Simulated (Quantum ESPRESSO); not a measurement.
## A self-consistent single point of the (001) slab of Ca (cut from a parent of space group no. 225; 4 atoms in the cell) with Quantum ESPRESSO

Level of theory: PBE, GBRV 1.5 ultrasoft (PBE) pseudopotentials (plane waves; Quantum ESPRESSO).

The input file:

```fortran
&control
 calculation = 'scf'
 prefix = 'scf'
 outdir = './tmp/'
 pseudo_dir = './'
 tprnfor = .true.
 tefield = .true.
 dipfield = .true.
/
&system
 ibrav = 0
 nat = 4
 ntyp = 1
 ecutwfc = 40
 ecutrho = 200
 occupations = 'smearing'
 smearing = 'marzari-vanderbilt'
 degauss = 0.0073499
 edir = 3
 emaxpos = 0.969
 eopreg = 0.05
 eamp = 0.0
/
&electrons
 conv_thr = 1.0e-11
 mixing_beta = 0.4
/
ATOMIC_SPECIES
Ca    40.0780  ca_pbe_v1.uspp.F.UPF
ATOMIC_POSITIONS crystal
Ca    0.0146290000    0.0031430000    0.4253970000
Ca    0.9969720000    0.4999270000    0.2720360000
Ca   -0.0093200000   -0.0060810000    0.7258080000
Ca    0.9977190000    0.5030120000    0.5767600000
K_POINTS automatic
10 7 1  0 0 0
CELL_PARAMETERS angstrom
   3.9434070000     0.0000000000     0.0000000000
  -3.9434070000     3.9434070000     0.0000000000
   0.0000000000     0.0000000000    18.3653000000
```

Output (repeated stretches shortened):

```
     Presently no symmetry can be used with electric field
     G-vector sticks info
     --------------------
     sticks:   dense  smooth     PW     G-vecs:    dense   smooth      PW
     Sum         885     709    221                92073    65735   11675

     bravais-lattice index     =            0
     lattice parameter (alat)  =       7.4520  a.u.
     unit-cell volume          =    1927.2490 (a.u.)^3
     number of atoms/cell      =            4
     number of atomic types    =            1
     number of electrons       =        40.00
     number of Kohn-Sham states=           24
     kinetic-energy cutoff     =      40.0000  Ry
     charge density cutoff     =     200.0000  Ry
     scf convergence threshold =      1.0E-11
     mixing beta               =       0.4000
     number of iterations used =            8  plain     mixing
     Exchange-correlation= SLA  PW   PBE  PBE
                           (   1   4   3   4   0   0   0)

     crystal axes: (cart. coord. in units of alat)
               a(1) = (   1.000000   0.000000   0.000000 )
               a(2) = (  -1.000000   1.000000   0.000000 )
               a(3) = (   0.000000   0.000000   4.657216 )

     reciprocal axes: (cart. coord. in units 2 pi/alat)
               b(1) = (  1.000000  1.000000 -0.000000 )
               b(2) = (  0.000000  1.000000  0.000000 )
               b(3) = (  0.000000 -0.000000  0.214721 )

     ./ca_pbe_v1.uspp.F.UPF
     Pseudo is Ultrasoft + core correction, Zval = 10.0
     Using radial grid of  845 points,  6 beta functions with:
     Q(r) pseudized with  8 coefficients,  rinner =    1.500   1.500   1.500
                                                       1.500   1.500

     atomic species   valence    mass     pseudopotential
     Ca               10.00    40.07800     Ca( 1.00)

     No symmetry found

   Cartesian axes

     site n.     atom                  positions (alat units)
         1        Ca     tau(   1) = (   0.0114860   0.0031430   1.9811659  )
         2        Ca     tau(   2) = (   0.4970450   0.4999270   1.2669305  )
         3        Ca     tau(   3) = (  -0.0032390  -0.0060810   3.3802450  )
         4        Ca     tau(   4) = (   0.4947070   0.5030120   2.6860962  )

     number of k points=    36  Marzari-Vanderbilt smearing, width (Ry)=  0.0073
                       cart. coord. in units 2pi/alat
        k(    1) = (   0.0000000   0.0000000   0.0000000), wk =   0.0285714
        k(    2) = (   0.0000000   0.1428571   0.0000000), wk =   0.0571429
        k(    3) = (   0.0000000   0.2857143   0.0000000), wk =   0.0571429
   [... 33 lines left out ...]

     Dense  grid:    92073 G-vectors     FFT dimensions: (  36,  48, 160)

     Smooth grid:    65735 G-vectors     FFT dimensions: (  32,  45, 144)

     Initial potential from superposition of free atoms

     starting charge      39.9782, renormalised to      40.0000

     negative rho (up, down):  8.548E-07 0.000E+00

     Adding external electric field

     Computed dipole along edir(3) :
        Dipole                0.0026 Ry au,          0.0066 Debye
        Dipole field          0.0000 Ry au,

        Potential amp.       -0.0011 Ry
        Total length         32.9701 bohr

     Self-consistent Calculation

     iteration #  1     ecut=    40.00 Ry     beta= 0.40
     Davidson diagonalization with overlap
     ethr =  1.00E-02,  avg # of iterations =  3.3

     negative rho (up, down):  1.689E-08 0.000E+00

     Adding external electric field

     Computed dipole along edir(3) :
        Dipole               -0.3211 Ry au,         -0.8162 Debye
        Dipole field         -0.0021 Ry au,

        Potential amp.        0.1381 Ry
        Total length         32.9701 bohr

     total energy              =    -299.33318786 Ry
     estimated scf accuracy    <       0.55709294 Ry

     iteration #  2     ecut=    40.00 Ry     beta= 0.40
     Davidson diagonalization with overlap
     ethr =  1.39E-03,  avg # of iterations =  8.6

     Adding external electric field

     Computed dipole along edir(3) :
        Dipole                1.2140 Ry au,          3.0857 Debye
        Dipole field          0.0079 Ry au,

        Potential amp.       -0.5220 Ry
        Total length         32.9701 bohr

     total energy              =    -298.53403261 Ry
     estimated scf accuracy    <      27.65640564 Ry

     iteration #  3     ecut=    40.00 Ry     beta= 0.40
     Davidson diagonalization with overlap
     ethr =  1.39E-03,  avg # of iterations = 12.1

     Adding external electric field

     Computed dipole along edir(3) :
        Dipole                0.1027 Ry au,          0.2611 Debye
        Dipole field          0.0007 Ry au,

        Potential amp.       -0.0442 Ry
        Total length         32.9701 bohr

     total energy              =    -298.69868853 Ry
     estimated scf accuracy    <      57.98372985 Ry

   [... 15 blocks of this kind left out ...]

     iteration # 19     ecut=    40.00 Ry     beta= 0.40
     Davidson diagonalization with overlap
     ethr =  5.66E-13,  avg # of iterations =  1.7

     Adding external electric field

     Computed dipole along edir(3) :
        Dipole                0.0032 Ry au,          0.0082 Debye
        Dipole field          0.0000 Ry au,

        Potential amp.       -0.0014 Ry
        Total length         32.9701 bohr

     total energy              =    -299.63279123 Ry
     estimated scf accuracy    <          6.0E-11 Ry

     iteration # 20     ecut=    40.00 Ry     beta= 0.40
     Davidson diagonalization with overlap
     ethr =  1.50E-13,  avg # of iterations =  1.9

     Adding external electric field

     Computed dipole along edir(3) :
        Dipole                0.0032 Ry au,          0.0082 Debye
        Dipole field          0.0000 Ry au,

        Potential amp.       -0.0014 Ry
        Total length         32.9701 bohr

     End of self-consistent calculation

          k = 0.0000 0.0000 0.0000 (  8285 PWs)   bands (ev):

   -40.7047 -40.6599 -40.0573 -40.0111 -21.7190 -21.6776 -21.6157 -21.6139
   -21.5733 -21.5710 -21.0582 -21.0062 -21.0050 -20.9853 -20.9563 -20.9550
    -1.7587  -1.1386  -0.1433   0.9571   2.3257   2.6156   2.6200   2.8256

          k = 0.0000 0.1429 0.0000 (  8289 PWs)   bands (ev):

   -40.7040 -40.6592 -40.0564 -40.0104 -21.7178 -21.6764 -21.6260 -21.6147
   -21.5832 -21.5722 -21.0562 -21.0203 -21.0044 -20.9833 -20.9664 -20.9557
    -1.5361  -0.9248   0.0591   1.1449   2.4139   2.5734   2.7249   2.8016

   [... 34 blocks of this kind left out ...]

     the Fermi energy is     2.0204 ev

!    total energy              =    -299.63279123 Ry
     estimated scf accuracy    <          3.7E-12 Ry
     smearing contrib. (-TS)   =      -0.00000544 Ry
     internal energy E=F+TS    =    -299.63278579 Ry

     The total energy is F=E-TS. E is the sum of the following terms:
     one-electron contribution =    -509.98033796 Ry
     hartree contribution      =     251.48363455 Ry
     xc contribution           =     -46.97996338 Ry
     ewald contribution        =       5.84388093 Ry
     electric field correction =       0.00000007 Ry

     convergence has been achieved in  20 iterations

     Forces acting on atoms (cartesian axes, Ry/au):

     atom    1 type  1   force =    -0.00268045   -0.00026695   -0.00416713
     atom    2 type  1   force =     0.00122424    0.00026804    0.00598186
     atom    3 type  1   force =    -0.00020826    0.00086224   -0.00325366
     atom    4 type  1   force =     0.00166448   -0.00086334    0.00143893

     Total force =     0.008884     Total SCF correction =     0.000006

   JOB DONE.
```

The run converged in 20 iterations.

The starting cell comes from a database of computed structures (which also holds hypothetical and non-ambient phases and stackings), without a prior relaxation at this level. The slab is cut from that crystal, and its faces are unrelaxed. Its atoms were displaced at random.

Cost on one core of a shared machine: roughly 5 min.
